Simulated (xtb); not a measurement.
xtb input:

```bash
xtb mol.xyz --gfn 2 --sp --chrg -1 --uhf 0
```
mol.xyz:
```
16

C     -0.47305770    -1.24847786    -1.40775294
Si    -0.03090194    -0.11688945    -0.12253044
C      0.10500564     1.68349646    -0.76114912
C     -1.31870193    -0.09527679     1.29479035
C      1.62584830    -0.29084379     0.87424138
H     -0.79764248    -2.25768998    -1.15063703
H      0.04464823    -1.20533609    -2.36696738
H      0.43800357     2.37909471     0.01731403
H     -0.85884959     2.02636011    -1.14572135
H      0.82499414     1.73699806    -1.58468831
H     -2.29110918     0.23690200     0.92256788
H     -1.44931217    -1.10450909     1.69957893
H     -1.01924282     0.55841822     2.12168606
H      1.66352677    -1.26653053     1.37048071
H      2.48049098    -0.24581944     0.19072370
H      1.76255385     0.48517629     1.64031086
```

Problem. Which total energy does the run end on?

Solution. -15.99585 Eh (GFN2-xTB).

It need not be the lowest isomer of its formula. Whether it binds its extra electron was not tested at this geometry.
